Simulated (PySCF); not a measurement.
C11H7F3S, SMILES FC(F)(F)c1ccc(-c2ccccc2)s1 (GFN2-xTB optimised geometry):

```
22

F      4.501    -0.549     1.059
C      3.973    -1.193     0.000
F      4.471    -2.438     0.028
F      4.501    -0.599    -1.088
C      2.489    -1.193     0.000
C      1.666    -2.282     0.002
C      0.309    -1.923     0.000
C      0.099    -0.567    -0.001
C     -1.158     0.157     0.000
C     -2.369    -0.501    -0.227
C     -3.559     0.199    -0.219
C     -3.568     1.565     0.012
C     -2.373     2.230     0.233
C     -1.180     1.535     0.227
S      1.611     0.291     0.000
H      2.026    -3.295     0.006
H     -0.482    -2.650     0.012
H     -2.378    -1.562    -0.420
H     -4.487    -0.324    -0.397
H     -4.501     2.109     0.018
H     -2.371     3.295     0.412
H     -0.250     2.056     0.404
```

Method: PBE/def2-SVP in PySCF.

Q: What are the frontier orbital energies and the dipole moment?

A: HOMO-2 -6.74 eV, HOMO-1 -6.56 eV, HOMO -5.65 eV, LUMO -2.43 eV, LUMO+1 -1.35 eV; dipole moment 3.22 D.

On the same geometry PySCF with PBE0/def2-SVP gives HOMO-2 -7.88 eV, HOMO-1 -7.67 eV, HOMO -6.64 eV, LUMO -1.75 eV, LUMO+1 -0.48 eV; dipole moment 3.61 D.

Meta-Löwdin charges at PBE/def2-SVP: F1 -0.25, C2 0.70, F3 -0.24, F4 -0.25, C5 -0.16, C6 -0.12, C7 -0.14, C8 -0.09, C9 0.01, C10 -0.11, C11 -0.10, C12 -0.10, C13 -0.10, C14 -0.11, S15 0.27, H16 0.13, H17 0.12, H18 0.11, H19 0.11, H20 0.11, H21 0.11, H22 0.11.
